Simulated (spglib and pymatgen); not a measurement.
EuInPd: hexagonal, a = 7.7210 Å, b = 7.7210 Å, c = 4.1337 Å, α = 90.00°, β = 90.00°, γ = 120.00°.

Compute d for (-2 -1 3) and (0 1 -1) and their interplanar angle.

d(-2 -1 3) = 1.210 Å, d(0 1 -1) = 3.516 Å, angle between normals 159.6°; both lie in the zone [-1 -1 -1].

Give the spacings of the planes (102) and (3 -1 0) and the angle between them.

d(102) = 1.975 Å, d(3 -1 0) = 2.527 Å, angle between normals 73.8°; both lie in the zone [2 6 -1].

Compute d for (3 -1 0) and (2 -1 2) and their interplanar angle.

d(3 -1 0) = 2.527 Å, d(2 -1 2) = 1.822 Å, angle between normals 62.4°; both lie in the zone [-2 -6 -1].

The structure is the DFT-relaxed one (GGA, GGA+U or r2SCAN) of Materials Project entry mp-1091389. Analysis: spglib and pymatgen, 0.01 Å.
